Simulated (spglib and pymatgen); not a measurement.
HoAl structure problem

Given:

```
CELL_PARAMETERS angstrom
      5.79178     0.00000     0.00000
      0.00000    11.33295     0.00000
      0.00000     0.00000     5.57376
ATOMIC_POSITIONS crystal
  Ho 0.16222 0.48444 0.75000
  Ho 0.83778 0.51556 0.25000
  Ho 0.16222 0.01556 0.25000
  Ho 0.83778 0.98444 0.75000
  Ho 0.40031 0.16755 0.75000
  Ho 0.59969 0.83245 0.25000
  Ho 0.40031 0.33245 0.25000
  Ho 0.59969 0.66755 0.75000
  Al 0.93077 0.25000 0.50000
  Al 0.06923 0.75000 0.50000
  Al 0.06923 0.75000 0.00000
  Al 0.93077 0.25000 0.00000
  Al 0.66160 0.40182 0.75000
  Al 0.33840 0.59818 0.25000
  Al 0.66160 0.09818 0.25000
  Al 0.33840 0.90182 0.75000
```

### Question
Determine the space group and list the independent atoms.

### Answer
Orthorhombic, point group mmm, Pearson symbol oP16; the primitive cell holds 16 atoms. Sites, in one of the equivalent choices of origin:

Space group Pbcm (No. 57); a = 5.7918 Å, b = 11.3329 Å, c = 5.5738 Å, α = β = γ = 90.00°

| atom | site | symmetry | x | y | z |
|---|---|---|---|---|---|
| Ho | 4d | ..m | 0.1622 | 0.0156 | 0.2500 |
| Ho | 4d | ..m | 0.4003 | 0.3325 | 0.2500 |
| Al | 4c | 2.. | 0.0692 | 0.7500 | 0.0000 |
| Al | 4d | ..m | 0.6616 | 0.0982 | 0.2500 |

The structure is the DFT-relaxed one (GGA, GGA+U or r2SCAN) of Materials Project entry mp-1188420. (spglib and pymatgen; tolerance 0.01 Å.)
